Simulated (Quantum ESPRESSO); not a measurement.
# Complex bands of LiZnF3 (cubic perovskite type) under compression and tension, part 2 of 4

Wanted: energy, gap and decay constants of LiZnF3 (cubic perovskite type) over a range of lattice constants.

Quantum ESPRESSO 7.5; plane-wave DFT, PBE, GBRV ultrasoft pseudopotentials.

So far: Starting point; Self-consistent run, a = 3.714 Å.

The structure was built from a prototype and need not be the compound's stable phase.

### Step 3. Complex band structure, a = 3.714 Å

Level of this step: complex band structure by pwcond; plane-wave DFT, PBE, GBRV ultrasoft pseudopotentials (Quantum ESPRESSO).

ikind = 0 solves one period of the crystal for all kz, real and complex, at each energy and k across. ewind and epsproj trim the two-dimensional plane-wave basis; nz1 sets the subslabs.

Contents of a0.cbs.in:

```
&inputcond
  outdir = './out'
  prefixl = 'a0.scf'
  band_file = 'a0.cbs'
  ikind = 0
  ewind = 4.0
  epsproj = 1e-05
  nz1 = 7
  energy0 = 9.45
  denergy = -0.35
/
3
  0.00000000 0.00000000 1.00000000
  0.50000000 0.00000000 1.00000000
  0.50000000 0.50000000 1.00000000
31
```

The run is started by

```
$ OMP_NUM_THREADS=1 mpirun -n 2 pwcond.x -in a0.cbs.in > a0.cbs.out
```

What it wrote:

```text
[banner, memory and clock lines left out]
Program PWCOND v.7.5 starts

          URL

     ./out/a0.scf.save/

     IMPORTANT: XC functional enforced from input :
     Exchange-correlation= PBE
                           (   1   4   3   4   0   0   0)
     Any further DFT definition will be discarded
     Please, verify this is what you really want

     Reading collected, re-writing distributed wavefunctions

===== INPUT FILE containing the left lead =====

     GEOMETRY:

     lattice parameter (alat)  =       7.0184  a.u.
     the volume                =     345.7182 (a.u.)^3
     the cross section         =      49.2585 (a.u.)^2
     l of the unit cell        =       1.0000 (alat)
     number of atoms/cell      =            5
     number of atomic types    =            3

     crystal axes: (cart. coord. in units of alat)
               a(1) = (  1.0000  0.0000  0.0000 )
               a(2) = (  0.0000  1.0000  0.0000 )
               a(3) = (  0.0000  0.0000  1.0000 )

   Cartesian axes

     site n.     atom                  positions (alat units)
          1        Li     tau(  1)=(  0.0000  0.0000  1.0000  )
          2        F      tau(  2)=(  0.5000  0.5000  1.0000  )
          3        Zn     tau(  3)=(  0.5000  0.5000  0.5000  )
          4        F      tau(  4)=(  0.5000  0.0000  0.5000  )
          5        F      tau(  5)=(  0.0000  0.5000  0.5000  )

     nr1s                      =           30
     nr2s                      =           30
     nr3s                      =           30
     nr1sx                     =           30
     nr2sx                     =           30
     nr3sx                     =           30
     nr1                       =           32
     nr2                       =           32
     nr3                       =           32
     nr1x                      =           32
     nr2x                      =           32
     nr3x                      =           32

 _______________________________
  Radii of nonlocal spheres:

     type       ibeta     ang. mom.          radius (alat units)
       Li         1         0                    0.2873
       Li         2         0                    0.2873
       Li         3         0                    0.2873
       Li         4         1                    0.2873
       Li         5         1                    0.2873
       F          1         0                    0.2012
       F          2         0                    0.2012
       F          3         1                    0.2012
       F          4         1                    0.2012
       Zn         1         0                    0.2593
       Zn         2         0                    0.2593
       Zn         3         1                    0.2593
       Zn         4         1                    0.2593
       Zn         5         2                    0.2593
       Zn         6         2                    0.2593
----- General information -----

----- Complex band structure calculation -----

     nrx                       =           30
     nry                       =           30
     nz1                       =            7

     energy0               =         9.4E+00
     denergy               =        -3.5E-01
     nenergy               =         31
     ecut2d                =         4.0E+01
     ewind                 =         4.0E+00
     epsproj               =         1.0E-05

     number of k_|| points=    3
                       cryst. coord.
        k(    1) = (   0.0000000   0.0000000), wk =   0.3333333
        k(    2) = (   0.5000000   0.0000000), wk =   0.3333333
        k(    3) = (   0.5000000   0.5000000), wk =   0.3333333
----- Information about left lead -----

     nocros                   =           17
     noins                    =           34
     norb                     =           68
     norbf                    =           68
     nrz                      =           30

      iorb      type   ibeta   ang. mom.   m       position (alat)
        1        1       1        0        1   taunew(   1)=(  0.0000  0.0000  0.0000)
        2        1       2        0        1   taunew(   2)=(  0.0000  0.0000  0.0000)
        3        1       3        0        1   taunew(   3)=(  0.0000  0.0000  0.0000)
        4        1       4        1        1   taunew(   4)=(  0.0000  0.0000  0.0000)
        5        1       4        1        2   taunew(   5)=(  0.0000  0.0000  0.0000)
        6        1       4        1        3   taunew(   6)=(  0.0000  0.0000  0.0000)
        7        1       5        1        1   taunew(   7)=(  0.0000  0.0000  0.0000)
        8        1       5        1        2   taunew(   8)=(  0.0000  0.0000  0.0000)
        9        1       5        1        3   taunew(   9)=(  0.0000  0.0000  0.0000)
       10        2       1        0        1   taunew(  10)=(  0.5000  0.5000  0.0000)
       11        2       2        0        1   taunew(  11)=(  0.5000  0.5000  0.0000)
       12        2       3        1        1   taunew(  12)=(  0.5000  0.5000  0.0000)
       13        2       3        1        2   taunew(  13)=(  0.5000  0.5000  0.0000)
       14        2       3        1        3   taunew(  14)=(  0.5000  0.5000  0.0000)
       15        2       4        1        1   taunew(  15)=(  0.5000  0.5000  0.0000)
       16        2       4        1        2   taunew(  16)=(  0.5000  0.5000  0.0000)
       17        2       4        1        3   taunew(  17)=(  0.5000  0.5000  0.0000)
       18        3       1        0        1   taunew(  18)=(  0.5000  0.5000  0.5000)
       19        3       2        0        1   taunew(  19)=(  0.5000  0.5000  0.5000)
       20        3       3        1        1   taunew(  20)=(  0.5000  0.5000  0.5000)
       21        3       3        1        2   taunew(  21)=(  0.5000  0.5000  0.5000)
       22        3       3        1        3   taunew(  22)=(  0.5000  0.5000  0.5000)
       23        3       4        1        1   taunew(  23)=(  0.5000  0.5000  0.5000)
       24        3       4        1        2   taunew(  24)=(  0.5000  0.5000  0.5000)
       25        3       4        1        3   taunew(  25)=(  0.5000  0.5000  0.5000)
       26        3       5        2        1   taunew(  26)=(  0.5000  0.5000  0.5000)
       27        3       5        2        2   taunew(  27)=(  0.5000  0.5000  0.5000)
       28        3       5        2        3   taunew(  28)=(  0.5000  0.5000  0.5000)
       29        3       5        2        4   taunew(  29)=(  0.5000  0.5000  0.5000)
       30        3       5        2        5   taunew(  30)=(  0.5000  0.5000  0.5000)
       31        3       6        2        1   taunew(  31)=(  0.5000  0.5000  0.5000)
       32        3       6        2        2   taunew(  32)=(  0.5000  0.5000  0.5000)
       33        3       6        2        3   taunew(  33)=(  0.5000  0.5000  0.5000)
       34        3       6        2        4   taunew(  34)=(  0.5000  0.5000  0.5000)
       35        3       6        2        5   taunew(  35)=(  0.5000  0.5000  0.5000)
       36        2       1        0        1   taunew(  36)=(  0.5000  0.0000  0.5000)
       37        2       2        0        1   taunew(  37)=(  0.5000  0.0000  0.5000)
       38        2       3        1        1   taunew(  38)=(  0.5000  0.0000  0.5000)
       39        2       3        1        2   taunew(  39)=(  0.5000  0.0000  0.5000)
       40        2       3        1        3   taunew(  40)=(  0.5000  0.0000  0.5000)
       41        2       4        1        1   taunew(  41)=(  0.5000  0.0000  0.5000)
       42        2       4        1        2   taunew(  42)=(  0.5000  0.0000  0.5000)
       43        2       4        1        3   taunew(  43)=(  0.5000  0.0000  0.5000)
       44        2       1        0        1   taunew(  44)=(  0.0000  0.5000  0.5000)
       45        2       2        0        1   taunew(  45)=(  0.0000  0.5000  0.5000)
       46        2       3        1        1   taunew(  46)=(  0.0000  0.5000  0.5000)
       47        2       3        1        2   taunew(  47)=(  0.0000  0.5000  0.5000)
       48        2       3        1        3   taunew(  48)=(  0.0000  0.5000  0.5000)
       49        2       4        1        1   taunew(  49)=(  0.0000  0.5000  0.5000)
       50        2       4        1        2   taunew(  50)=(  0.0000  0.5000  0.5000)
       51        2       4        1        3   taunew(  51)=(  0.0000  0.5000  0.5000)
       52        1       1        0        1   taunew(  52)=(  0.0000  0.0000  1.0000)
       53        1       2        0        1   taunew(  53)=(  0.0000  0.0000  1.0000)
       54        1       3        0        1   taunew(  54)=(  0.0000  0.0000  1.0000)
       55        1       4        1        1   taunew(  55)=(  0.0000  0.0000  1.0000)
       56        1       4        1        2   taunew(  56)=(  0.0000  0.0000  1.0000)
       57        1       4        1        3   taunew(  57)=(  0.0000  0.0000  1.0000)
       58        1       5        1        1   taunew(  58)=(  0.0000  0.0000  1.0000)
       59        1       5        1        2   taunew(  59)=(  0.0000  0.0000  1.0000)
       60        1       5        1        3   taunew(  60)=(  0.0000  0.0000  1.0000)
       61        2       1        0        1   taunew(  61)=(  0.5000  0.5000  1.0000)
       62        2       2        0        1   taunew(  62)=(  0.5000  0.5000  1.0000)
       63        2       3        1        1   taunew(  63)=(  0.5000  0.5000  1.0000)
       64        2       3        1        2   taunew(  64)=(  0.5000  0.5000  1.0000)
       65        2       3        1        3   taunew(  65)=(  0.5000  0.5000  1.0000)
       66        2       4        1        1   taunew(  66)=(  0.5000  0.5000  1.0000)
       67        2       4        1        2   taunew(  67)=(  0.5000  0.5000  1.0000)
       68        2       4        1        3   taunew(  68)=(  0.5000  0.5000  1.0000)
    k slab    z(k)  z(k+1)     crossing(iorb=1,norb)
    1   0.0000 0.0333 0.0333   11111111111111111000000000000000000000000000000000000000000000000000
    2   0.0333 0.0667 0.0333   11111111111111111000000000000000000000000000000000000000000000000000
    3   0.0667 0.1000 0.0333   11111111111111111000000000000000000000000000000000000000000000000000
    4   0.1000 0.1333 0.0333   11111111111111111000000000000000000000000000000000000000000000000000
    5   0.1333 0.1667 0.0333   11111111111111111000000000000000000000000000000000000000000000000000
    6   0.1667 0.2000 0.0333   11111111111111111000000000000000000000000000000000000000000000000000
    7   0.2000 0.2333 0.0333   11111111111111111000000000000000000000000000000000000000000000000000
    8   0.2333 0.2667 0.0333   11111111100000000111111111111111111000000000000000000000000000000000
    9   0.2667 0.3000 0.0333   11111111100000000111111111111111111111111111111111100000000000000000
   10   0.3000 0.3333 0.0333   00000000000000000111111111111111111111111111111111100000000000000000
   11   0.3333 0.3667 0.0333   00000000000000000111111111111111111111111111111111100000000000000000
   12   0.3667 0.4000 0.0333   00000000000000000111111111111111111111111111111111100000000000000000
   13   0.4000 0.4333 0.0333   00000000000000000111111111111111111111111111111111100000000000000000
   14   0.4333 0.4667 0.0333   00000000000000000111111111111111111111111111111111100000000000000000
   15   0.4667 0.5000 0.0333   00000000000000000111111111111111111111111111111111100000000000000000
   16   0.5000 0.5333 0.0333   00000000000000000111111111111111111111111111111111100000000000000000
   17   0.5333 0.5667 0.0333   00000000000000000111111111111111111111111111111111100000000000000000
   18   0.5667 0.6000 0.0333   00000000000000000111111111111111111111111111111111100000000000000000
   19   0.6000 0.6333 0.0333   00000000000000000111111111111111111111111111111111100000000000000000
   20   0.6333 0.6667 0.0333   00000000000000000111111111111111111111111111111111100000000000000000
   21   0.6667 0.7000 0.0333   00000000000000000111111111111111111111111111111111100000000000000000
   22   0.7000 0.7333 0.0333   00000000000000000111111111111111111111111111111111111111111100000000
   23   0.7333 0.7667 0.0333   00000000000000000111111111111111111000000000000000011111111100000000
   24   0.7667 0.8000 0.0333   00000000000000000000000000000000000000000000000000011111111111111111
   25   0.8000 0.8333 0.0333   00000000000000000000000000000000000000000000000000011111111111111111
   26   0.8333 0.8667 0.0333   00000000000000000000000000000000000000000000000000011111111111111111
   27   0.8667 0.9000 0.0333   00000000000000000000000000000000000000000000000000011111111111111111
   28   0.9000 0.9333 0.0333   00000000000000000000000000000000000000000000000000011111111111111111
   29   0.9333 0.9667 0.0333   00000000000000000000000000000000000000000000000000011111111111111111
   30   0.9667 1.0000 0.0333   00000000000000000000000000000000000000000000000000011111111111111111
 ngper, shell number =          149          24
 ngper, n2d =          149         115
---  E-Ef =    9.4500000  k =    0.0000000   0.0000000
---  ie =          1  ik =          1
 Nchannels of the left tip =            2
 Right moving states:
   k1(2pi/a)   k2(2pi/a)   E-Ef (eV)
  -0.1529749  -0.0000000   9.4500000
   0.3093497  -0.0000000   9.4500000
 Left moving states:
   k1(2pi/a)   k2(2pi/a)   E-Ef (eV)
   0.1529750   0.0000000   9.4500000
  -0.3093497  -0.0000000   9.4500000

---  E-Ef =    9.1000000  k =    0.0000000   0.0000000
---  ie =          2  ik =          1
 Nchannels of the left tip =            2
 Right moving states:
   k1(2pi/a)   k2(2pi/a)   E-Ef (eV)
  -0.2117623  -0.0000000   9.1000000
   0.2270738  -0.0000000   9.1000000
 Left moving states:
   k1(2pi/a)   k2(2pi/a)   E-Ef (eV)
   0.2117622   0.0000000   9.1000000
  -0.2270737  -0.0000000   9.1000000
[... further energies and points left out ...]
---  E-Ef =   -0.7000000  k =    0.5000000   0.5000000
---  ie =         30  ik =          3
 Nchannels of the left tip =            1
 Right moving states:
   k1(2pi/a)   k2(2pi/a)   E-Ef (eV)
   0.3127112  -0.0000000  -0.7000000
 Left moving states:
   k1(2pi/a)   k2(2pi/a)   E-Ef (eV)
  -0.3127112  -0.0000000  -0.7000000

---  E-Ef =   -1.0500000  k =    0.5000000   0.5000000
---  ie =         31  ik =          3
 Nchannels of the left tip =            1
 Right moving states:
   k1(2pi/a)   k2(2pi/a)   E-Ef (eV)
   0.2662501  -0.0000000  -1.0500000
 Left moving states:
   k1(2pi/a)   k2(2pi/a)   E-Ef (eV)
  -0.2662501  -0.0000000  -1.0500000

Note: The following floating-point exceptions are signalling: IEEE_UNDERFLOW_FLAG IEEE_DENORMAL
Note: The following floating-point exceptions are signalling: IEEE_UNDERFLOW_FLAG IEEE_DENORMAL
```

Wall time 30 s (2 MPI ranks of AMD EPYC 9R45, shared host); peak memory 0.15 GiB; 60 s of CPU time.

K across = (0, 0) in the cell's reciprocal vectors; values within 0.0025 1/Å of each other count once, columns are sorted by size at each energy, a dash where no further value was kept. The Im kz of the slowest decaying states by energy, zero at the highest filled level of the SCF mesh:

| energy (eV) | decay 1 (Å⁻¹) | decay 2 (Å⁻¹) | decay 3 (Å⁻¹) |
| --- | --- | --- | --- |
| -1.05 | 0.501 | 0.626 | 0.811 |
| -0.70 | 0.611 | 0.873 | 0.935 |
| -0.35 | 0.592 | 0.709 | 0.928 |
| 0.00 | 0.571 | 0.8 | 0.953 |
| 0.35 | 0.546 | 0.89 | 0.959 |
| 0.70 | 0.518 | 0.962 | 0.984 |
| 1.05 | 0.486 | 0.964 | 1.09 |
| 1.40 | 0.449 | 0.964 | 1.15 |
| 1.75 | 0.405 | 0.962 | 1.15 |
| 2.10 | 0.351 | 0.96 | 1.16 |
| 2.45 | 0.28 | 0.956 | 1.16 |
| 2.80 | 0.173 | 0.95 | 1.15 |
| 3.15 | 0.944 | 1.07 | 1.16 |
| 3.50 | 0.936 | 1.01 | 1.16 |
| 3.85 | 0.927 | 0.953 | 1.15 |
| 4.20 | 0.902 | 0.917 | 1.15 |
| 4.55 | 0.853 | 0.906 | 1.14 |
| 4.90 | 0.805 | 0.894 | 1.13 |
| 5.25 | 0.758 | 0.881 | 1.12 |
| 5.60 | 0.71 | 0.867 | 1.11 |
| 5.95 | 0.085 | 0.66 | 0.851 |
| 6.30 | 0.076 | 0.607 | 0.834 |
| 6.65 | 0.549 | 0.816 | 1.01 |
| 7.00 | 0.486 | 0.797 | 0.96 |
| 7.35 | 0.411 | 0.776 | 0.913 |
| 7.70 | 0.317 | 0.753 | 0.865 |
| 8.05 | 0.169 | 0.728 | 0.814 |
| 8.40 | 0.702 | 0.758 | 1.05 |
| 8.75 | 0.074 | 0.673 | 0.695 |
| 9.10 | 0.62 | 0.641 | 1.05 |
| 9.45 | 0.524 | 0.606 | 1.05 |

K across = (1/2, 0) in the cell's reciprocal vectors; values within 0.0025 1/Å of each other count once, columns are sorted by size at each energy, a dash where no further value was kept. The Im kz of the slowest decaying states by energy, zero at the highest filled level of the SCF mesh:

| energy (eV) | decay 1 (Å⁻¹) | decay 2 (Å⁻¹) | decay 3 (Å⁻¹) |
| --- | --- | --- | --- |
| -1.05 | 0.649 | 0.79 | 0.8 |
| -0.70 | 0.689 | 0.799 | 0.846 |
| -0.35 | 0.723 | 0.796 | 0.894 |
| 0.00 | 0.752 | 0.791 | 0.936 |
| 0.35 | 0.253 | 0.778 | 0.784 |
| 0.70 | 0.354 | 0.775 | 0.801 |
| 1.05 | 0.43 | 0.763 | 0.821 |
| 1.40 | 0.492 | 0.749 | 0.838 |
| 1.75 | 0.547 | 0.733 | 0.853 |
| 2.10 | 0.597 | 0.714 | 0.866 |
| 2.45 | 0.644 | 0.692 | 0.876 |
| 2.80 | 0.666 | 0.69 | 0.885 |
| 3.15 | 0.636 | 0.736 | 0.893 |
| 3.50 | 0.602 | 0.782 | 0.899 |
| 3.85 | 0.561 | 0.832 | 0.903 |
| 4.20 | 0.514 | 0.886 | 0.907 |
| 4.55 | 0.456 | 0.847 | 0.909 |
| 4.90 | 0.383 | 0.798 | 0.911 |
| 5.25 | 0.283 | 0.735 | 0.914 |
| 5.60 | 0.086 | 0.653 | 0.919 |
| 5.95 | 0.536 | 0.927 | 0.958 |
| 6.30 | 0.346 | 0.928 | 0.942 |
| 6.65 | 0.895 | 0.962 | 1.12 |
| 7.00 | 0.858 | 0.98 | 1.00 |
| 7.35 | 0.072 | 0.817 | 0.917 |
| 7.70 | 0.151 | 0.201 | 0.771 |
| 8.05 | 0.049 | 0.257 | 0.717 |
| 8.40 | 0.288 | 0.652 | 0.703 |
| 8.75 | 0.304 | 0.571 | 0.633 |
| 9.10 | 0.305 | 0.458 | 0.557 |
| 9.45 | 0.257 | 0.293 | 0.468 |

K across = (1/2, 1/2) in the cell's reciprocal vectors; values within 0.0025 1/Å of each other count once, columns are sorted by size at each energy, a dash where no further value was kept. Table of Im kz of the slowest decaying states by energy, zero at the highest filled level of the SCF mesh:

| energy (eV) | decay 1 (Å⁻¹) | decay 2 (Å⁻¹) | decay 3 (Å⁻¹) |
| --- | --- | --- | --- |
| -1.05 | 0.624 | 0.932 | 1.32 |
| -0.70 | 0.664 | 0.955 | 1.30 |
| -0.35 | 0.698 | 0.97 | 1.28 |
| 0.00 | 0.728 | 0.977 | 0.98 |
| 0.35 | 0.209 | 0.755 | 0.985 |
| 0.70 | 0.293 | 0.778 | 0.985 |
| 1.05 | 0.354 | 0.799 | 0.982 |
| 1.40 | 0.403 | 0.818 | 0.976 |
| 1.75 | 0.444 | 0.835 | 0.967 |
| 2.10 | 0.479 | 0.849 | 0.955 |
| 2.45 | 0.51 | 0.863 | 0.94 |
| 2.80 | 0.538 | 0.875 | 0.923 |
| 3.15 | 0.562 | 0.885 | 0.902 |
| 3.50 | 0.584 | 0.879 | 0.895 |
| 3.85 | 0.604 | 0.852 | 0.904 |
| 4.55 | 0.638 | 0.786 | 0.872 |
| 4.90 | 0.651 | 0.746 | 0.827 |
| 5.25 | 0.664 | 0.7 | 0.778 |
| 5.60 | 0.648 | 0.674 | 0.723 |
| 5.95 | 0.586 | 0.661 | 0.683 |
| 6.30 | 0.512 | 0.587 | 0.69 |
| 6.65 | 0.419 | 0.496 | 0.695 |
| 7.00 | 0.29 | 0.369 | 0.699 |
| 7.35 | 0.084 | 0.7 | 0.97 |
| 7.70 | 0.698 | 0.976 | 1.03 |
| 8.05 | 0.694 | 0.936 | 0.983 |
| 8.40 | 0.358 | 0.687 | 0.799 |
| 8.75 | 0.533 | 0.582 | 0.677 |
| 9.10 | 0.024 | 0.662 | 0.7 |
| 9.45 | 0.116 | 0.643 | 0.836 |

### Step 4. Self-consistent run, a = 3.833 Å

Contents of a1.scf.in:

```
&control
  prefix = 'a1.scf'
  outdir = './out'
  pseudo_dir = './pseudo'
  calculation = 'scf'
  tprnfor = .true.
/
&system
  ibrav = 0
  nat = 5
  ntyp = 3
  ecutwfc = 40
  ecutrho = 200
  occupations = 'fixed'
  nbnd = 26
/
&electrons
  conv_thr = 1e-09
  mixing_beta = 0.6
  electron_maxstep = 120
/
ATOMIC_SPECIES
  Li  6.9400  li_pbe_v1.4.uspp.F.UPF
  F   18.9984  f_pbe_v1.4.uspp.F.UPF
  Zn  65.3800  zn_pbe_v1.uspp.F.UPF
CELL_PARAMETERS angstrom
  3.83300000000000 0.00000000000000 0.00000000000000
  0.00000000000000 3.83300000000000 0.00000000000000
  0.00000000000000 0.00000000000000 3.83300000000000
ATOMIC_POSITIONS crystal
  Li  0.000000000000 0.000000000000 0.000000000000
  F   0.500000000000 0.500000000000 0.000000000000
  Zn  0.500000000000 0.500000000000 0.500000000000
  F   0.500000000000 0.000000000000 0.500000000000
  F   0.000000000000 0.500000000000 0.500000000000
K_POINTS automatic
  6 6 6 0 0 0
```

The run is started by

```
$ OMP_NUM_THREADS=1 mpirun -n 2 pw.x -nk 2 -in a1.scf.in > a1.scf.out
```

What it wrote:

```text
[banner, memory and clock lines left out]
Program PWSCF v.7.5 starts
[...]
Message from routine setup:
[...]
number of electrons       =        44.00
     number of Kohn-Sham states=           26
     kinetic-energy cutoff     =      40.0000  Ry
     charge density cutoff     =     200.0000  Ry
[...]
number of k points=    20
[...]
Dense  grid:    18037 G-vectors     FFT dimensions: (  36,  36,  36)
[...]
Starting wfcs are   30 randomized atomic wfcs
[...]
estimated scf accuracy    <       0.59623462 Ry
[...]
estimated scf accuracy    <       0.45289889 Ry
[...]
estimated scf accuracy    <       0.00544757 Ry
[...]
estimated scf accuracy    <       0.00203898 Ry
[...]
estimated scf accuracy    <       0.00034778 Ry
[...]
estimated scf accuracy    <       0.00005041 Ry
[...]
estimated scf accuracy    <       0.00000001 Ry
[...]
estimated scf accuracy    <       0.00000016 Ry
[...]
estimated scf accuracy    <          9.0E-09 Ry
[...]
highest occupied, lowest unoccupied level (ev):     4.9164    8.0305
!    total energy              =    -622.22340473 Ry
     estimated scf accuracy    <          9.5E-10 Ry
[...]
one-electron contribution =    -580.02703756 Ry
     hartree contribution      =     307.93684734 Ry
     xc contribution           =     -74.15316263 Ry
     ewald contribution        =    -275.98005189 Ry
     convergence has been achieved in  10 iterations
[...]
Total force =     0.000000     Total SCF correction =     0.000000
[...]
```

Run time: 3.8 s. Hardware: 2 MPI ranks; peak memory 0.19 GiB.

Read from the output:

- free energy: -8465.7807 eV
- valence top, on the run's zero: 4.916 eV
- conduction bottom, on the run's zero: 8.030 eV
- gap by band count: 3.114 eV

[end of part 2 of 4]

[Logs are printed without paths, hosts, clocks, repeated set-up lines and the standing remarks that a program may print on its own settings, such as how far it seeks lower states.]

[Hosts, paths, dates, database ids (printed as entryN), source tags and the programs' standing remarks are cut or masked in the printed files.]

[Maps of the electrostatic potential energy from the unnamed code leave out the sawtooth potential of an applied field or a dipole correction, so their vacuum need not be flat; planar profiles and work functions include it.]
